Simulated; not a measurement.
A self-consistent single point of MnS (R3m, 4 atoms in the cell) with the unnamed code.

Method: PBE (plane waves, PAW; the unnamed code).

```
CELL_PARAMETERS angstrom
      5.24610     2.62305     2.62305
      2.62305     5.24610     2.62305
      2.62305     2.62305     5.24610
ATOMIC_POSITIONS crystal
  Mn 0.00275 0.00275 0.00275
  Mn 0.50000 0.50000 0.50000
  S  0.25000 0.25000 0.25000
  S  0.75000 0.75000 0.75000
```
Moments meant for the start (each program seeds them in its own way; μB, in the order of the atoms Mn Mn S S): 5.0 -5.0 0.0 0.0.

Reference input (self-consistent single point, DFT, PBE, plane waves, default PAW files): basis.ecutwfc = 420 eV; kpoints.mp_grid.grid = 5 5 5; hamiltonian.xc = pbe; hamiltonian.pseudopotentials = {kind: paw} (the program's default PAW files); magnetization.spin_polarized = true; scf.occupations.method = fermi_dirac; scf.occupations.width = 0.02 eV. This run's input differs from it in these lines:

Input for the unnamed code:
```diff
@@ -11,3 +11,3 @@
 basis:
-  ecutwfc: 420.0
+  ecutwfc: 210.0
 kpoints:
```

Log, with long lists cut:

```
SCF iter   1: F=—  HF=-9590.773534 eV  |F-HF|=—  |Δ(HF+E_count)|=         —  Δρ=2.69e-2 (↑2.69e-2 ↓2.69e-2)  dr2=1.20e0  dr2_m=1.54e-1  M=0.000 μB ∫|m|=9.151 μB  β_m=0.30  ethr=2.85e-3  ⟨swp⟩=1.0  Hψ=5852  notcnv=0
Mixer restart at iter 1: flushing history
all-band conjugate gradients solve this SCF's bands
preconditioner: auto → Resta (q_TF=auto, 2.493 Å⁻¹)
   [... lines left out ...]
SCF iter   8: F=—  HF=-9591.384156 eV  |F-HF|=—  |Δ(HF+E_count)|=   2.69e-4  Δρ=7.01e-6 (↑7.01e-6 ↓6.42e-6)  dr2=6.71e-8  dr2_m=5.12e-9  M=0.000 μB ∫|m|=9.034 μB  β_m=0.98  ethr=7.25e-9  ⟨swp⟩=2.0  Hψ=1976  notcnv=0  defer=184
SCF iter   9: F=-9591.384157 eV  HF=-9591.384157 eV  |F-HF|=2.36e-8  |Δ(HF+E_count)|=   9.88e-8  Δρ=4.15e-6 (↑4.15e-6 ↓3.81e-6)  dr2=3.64e-8  dr2_m=1.09e-9  M=0.000 μB ∫|m|=9.034 μB  ethr=1.60e-10  ⟨swp⟩=5.2  Hψ=4751  notcnv=0
SCF 1 converged in 9 iterations: F = -9591.384157 eV  dr2 = 3.64e-8
Magnetization: 0.0000 μB (21.0000 up, 21.0000 down)
Absolute magnetization: 9.0344 μB (∫|ρ↑−ρ↓|, with the PAW one-centre terms)
Spin contamination: 4.7542 ħ² per cell (⟨S²⟩ above its minimum at these occupations)
Per-site moments (μB) at R_I (Å): [(4.269202684210351, 1.0702341753762807), (-4.279923779537293, 1.082008125), (-0.004028095120401635, 1.082008125), (0.004195560780696082, 1.0702341753762807)]
Free energy (F): -9591.384157 eV
Internal energy: -9591.384157 eV  (E = F + TS)
E sigma→0 (E₀):  -9591.384157 eV
Fermi energy:    9.818896 eV
--- Forces (eV/Å), atoms counted from 1 ---
  atom   1  Mn    -0.11339586    -0.11339586    -0.11339586
  atom   2  Mn     0.05660458     0.05660458     0.05660458
  atom   3  S      0.02808676     0.02808676     0.02808676
  atom   4  S      0.02866998     0.02866998     0.02866998
--- Stress (GPa, compression-positive) ---
        1.534691      -0.330741      -0.330741
       -0.330741       1.534691      -0.330741
       -0.330741      -0.330741       1.534691
  P = ⅓ Tr σ = 1.5347 GPa (15.347 kbar)
  The stress holds the Pulay correction. Without it, at fixed plane waves, as pw.x and ABINIT print it: P = -143.3140 GPa
```

The run converged in 9 iterations. Against the reference run the free energy goes up by 3.12 eV/atom, the pressure goes from -4.41 to 1.53 GPa, the largest force moves little (0.199 to 0.196 eV/Å) and the gap on the mesh hardly changes (1.054 to 1.048 eV).

The starting cell has typed, rounded lattice constants, without a prior relaxation at this level. Its lattice was rescaled by up to half a per cent. One atom was moved a little off its site on purpose. The magnetic order is the one reached from the typed start; others were not searched systematically. The unnamed code's pressure includes its estimate of the finite-basis (Pulay) stress. Without the estimate this run gives -143.31 GPa. The cutoff lies below the one recommended for these files.
